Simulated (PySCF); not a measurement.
Gas-phase reaction: 2 ZrCl2(OH)2 + 4 HOCl + O2 → 2 ZrCl4.H2O + 4 HO2

Computed with PySCF and rigid-rotor harmonic-oscillator thermochemistry at 1 bar. † marks an energy on the PBE0/def2-TZVP geometry and frequencies; other levels use their own. MP2 and CCSD(T) freeze the core. Open shells (unrestricted): O2 (multiplicity 3), HO2 (multiplicity 2); the rest are closed-shell singlets. Zr: scalar-relativistic def2 core potential, no spin-orbit coupling. Adducts (ZrCl4.H2O) have no counterpoise correction, and HF, PBE, BLYP, B3LYP and PBE0 lack dispersion. ZrCl2(OH)2, ZrCl4.H2O: computed as isolated molecules; such fragments, hydroxides, amides, oligomers or adducts are transient or little studied in the gas. MP2 isn't extrapolated to the basis-set limit; its ΔH°(298 K) is 272.7 kJ in def2-SVP and 361.8 kJ in def2-TZVPP. CCSD(T) isn't extrapolated to the basis-set limit. The harmonic model lacks anharmonicity and excited electronic states, which grow with temperature; levels with a mode under 35 cm⁻¹ are left out. Soft modes under 120 cm⁻¹ make the harmonic entropy rough for ZrCl2(OH)2, ZrCl4.H2O.

```
level               ΔE electronic, kJ  ΔH°(298 K), kJ  ΔS°(298 K), J/K  ΔG°(2500 K), kJ
------------------  -----------------  --------------  ---------------  ---------------
CCSD(T)/def2-SVP†                 155             168             -133              495
MP2/def2-SVP†                     259             273             -133              599
PBE0/def2-SVP†                    108             121             -133              448
PBE0/def2-TZVP                    209             222             -133              548
r2SCAN/def2-TZVP†                 188             201             -133              527
ωB97M-V/def2-TZVP†                234             248             -133              574
ωB97X-V/def2-TZVP†                219             232             -133              558
```
ΔH° is lowest at PBE0/def2-SVP† and highest at MP2/def2-SVP†. No reference value is set beside these.
